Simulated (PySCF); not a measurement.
Gas-phase reaction: InCl3 + InH = 2 InCl + HCl

Energies from PySCF, thermal terms from the rigid-rotor harmonic-oscillator model, ideal gas at 1 bar. † marks an energy on the PBE0/def2-TZVP geometry and frequencies; other levels use their own. MP2 and CCSD(T) freeze the core. All species are closed-shell singlets. In: scalar-relativistic def2 core potential, no spin-orbit coupling. InH: computed as isolated molecules; such fragments, hydroxides, amides, oligomers or adducts are transient or little studied in the gas. MP2 isn't extrapolated to the basis-set limit; its ΔH°(298 K) is -41.6 kJ in def2-SVP and -84.5 kJ in def2-TZVPP. CCSD(T) isn't extrapolated to the basis-set limit; its ΔH°(298 K) is -54.4 kJ in def2-SVP and -73.7 kJ in def2-TZVPP. The harmonic model lacks anharmonicity and excited electronic states, which grow with temperature; levels with a mode under 35 cm⁻¹ are left out. Soft modes under 120 cm⁻¹ make the harmonic entropy rough for InCl3.

```csv
level,"ΔE electronic, kJ","ΔH°(298 K), kJ","ΔS°(298 K), J/K","ΔG°(600 K), kJ"
BLYP/def2-TZVP†,-129,-124,135,-204
CCSD(T)/def2-TZVPP†,-79,-74,135,-154
MP2/def2-TZVPP†,-90,-84,135,-165
PBE/def2-SVP,-94,-88,133,-167
ωB97X-V/def2-TZVP†,-63,-57,135,-138
```
ΔH° is lowest at BLYP/def2-TZVP† and highest at ωB97X-V/def2-TZVP†. No reference value is set beside these.
